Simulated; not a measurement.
Level of theory: the program with PBE0-D4/def2-TZVP. No frequencies were computed at this level.

Input for the program:
```yaml
crystal:
  periodic: [false, false, false]
  atoms:
    - { symbol: Al, position_ang: [-0.000008, 0.564308, -0.000001] }
    - { symbol: H, position_ang: [-1.333896, -0.282173, 0.000005] }
    - { symbol: H, position_ang: [1.333903, -0.282135, -0.000004] }
basis:
  gaussian: { orbitals: def2-tzvp }
hamiltonian:
  xc: pbe0
  dispersion: d4
relax:
  max_steps: 150
magnetization:
  spin_polarized: true
  initial_magnetization: 1
```

Output:

```
Functional definition: PBE0
367 factors; their error is unknown
mean field evaluation 1: about -6623.8935 eV, gradient 7.8e0 eV
mean field evaluation 2: about -6624.3592 eV, gradient 3.2e0 eV
mean field evaluation 4: about -6624.4570 eV, gradient 1.5e-1 eV
mean field evaluation 8: about -6624.4691 eV, gradient 8.2e-3 eV
mean field -6624.46914125 eV, -243.4447507146 hartree, gradient 3.5e-5 eV, S^2 0.751740; 0 other end points of the search recorded, 0 dependent functions left out
reference -6624.46916865 eV, -243.4447517214 hartree; 8, 7 occupied and 41, 42 virtual orbitals, 367 factors
relax step   1: F+E_penalty+E_count = -6624.48749625 eV  Δ(F+E_penalty+E_count) = +0.000e0 eV  max|allowed force component| = 3.019e-1 eV/Å  Δτ_max = 0.0000 Å  (24 SCF iters, accepted)
these checks for a lower state are left out or cut short: starts, cluster_reference, orbital_swaps, neighbouring_geometries, increment
367 factors; their error is unknown
mean field evaluation 16: about -6624.4635 eV, gradient 8.2e-1 eV
mean field -6624.47855820 eV, -243.4450967809 hartree, gradient 2.3e-5 eV, S^2 0.751772; 0 other end points of the search recorded, 0 dependent functions left out
reference -6624.47858568 eV, -243.4450977908 hartree; 8, 7 occupied and 41, 42 virtual orbitals, 367 factors
relax step   2: F+E_penalty+E_count = -6624.49686995 eV  Δ(F+E_penalty+E_count) = -9.374e-3 eV  max|allowed force component| = 1.037e-1 eV/Å  Δτ_max = 0.0498 Å  (26 SCF iters, accepted)
these checks for a lower state are left out or cut short: starts, cluster_reference, orbital_swaps, neighbouring_geometries, increment
367 factors; their error is unknown
mean field -6624.47946771 eV, -243.4451302049 hartree, gradient 1.4e-5 eV, S^2 0.751806; 0 other end points of the search recorded, 0 dependent functions left out
reference -6624.47949514 eV, -243.4451312128 hartree; 8, 7 occupied and 41, 42 virtual orbitals, 367 factors
relax step   3: F+E_penalty+E_count = -6624.49779162 eV  Δ(F+E_penalty+E_count) = -9.217e-4 eV  max|allowed force component| = 6.891e-3 eV/Å  Δτ_max = 0.0123 Å  (26 SCF iters, accepted)
367 factors; their error is unknown
mean field evaluation 32: about -6624.4650 eV, gradient 5.6e-1 eV
mean field -6624.47946771 eV, -243.4451302049 hartree, gradient 1.4e-5 eV, S^2 0.751806; 1 other end points of the search recorded, 0 dependent functions left out
reference -6624.47949514 eV, -243.4451312128 hartree; 8, 7 occupied and 41, 42 virtual orbitals, 367 factors
Total energy: -6624.49781905 eV, -243.4458046041 hartree
Atom 0 at    -0.000008     0.549026    -0.000001 Å, force    -0.000000     0.006891    -0.000000 eV/Å
Atom 1 at    -1.373952    -0.274533     0.000005 Å, force    -0.004845    -0.003446     0.000000 eV/Å
Atom 2 at     1.373958    -0.274493    -0.000004 Å, force     0.004845    -0.003445    -0.000000 eV/Å
Dipole moment:    -0.000001     0.088809    -0.000000 e Å
```

Cost: about 2.6 core-seconds (a rough figure).
